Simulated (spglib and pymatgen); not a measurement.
```yaml
crystal:
  lattice:
    - [0.00000, 5.17483, 5.17483]
    - [5.17483, 0.00000, 5.17483]
    - [5.17483, 5.17483, 0.00000]
  atoms:
    - { symbol: Cs, position: [0.25000, 0.25000, 0.25000] }
    - { symbol: Cs, position: [0.75000, 0.75000, 0.75000] }
    - { symbol: Mo, position: [0.00000, 0.00000, 0.00000] }
    - { symbol: Cl, position: [0.76874, 0.23126, 0.76874] }
    - { symbol: Cl, position: [0.23126, 0.76874, 0.23126] }
    - { symbol: Cl, position: [0.76874, 0.23126, 0.23126] }
    - { symbol: Cl, position: [0.23126, 0.76874, 0.76874] }
    - { symbol: Cl, position: [0.76874, 0.76874, 0.23126] }
    - { symbol: Cl, position: [0.23126, 0.23126, 0.76874] }
```

**Question.** Compute the reciprocal basis b1, b2, b3 (a_i·b_j = 2π δ_ij).

**Answer.** rows in 1/Å:
```
-0.6071   0.6071   0.6071
 0.6071  -0.6071   0.6071
 0.6071   0.6071  -0.6071
```

Zone volume 0.8950 Å⁻³.

**Question.** Reduce the Γ-centred 8×8×8 Monkhorst–Pack mesh by symmetry and time reversal: how many points are left?

**Answer.** 29 of 512.

Coordinates from mp-570990 of the Materials Project (computed, not measured). Analysis: spglib and pymatgen, 0.01 Å.
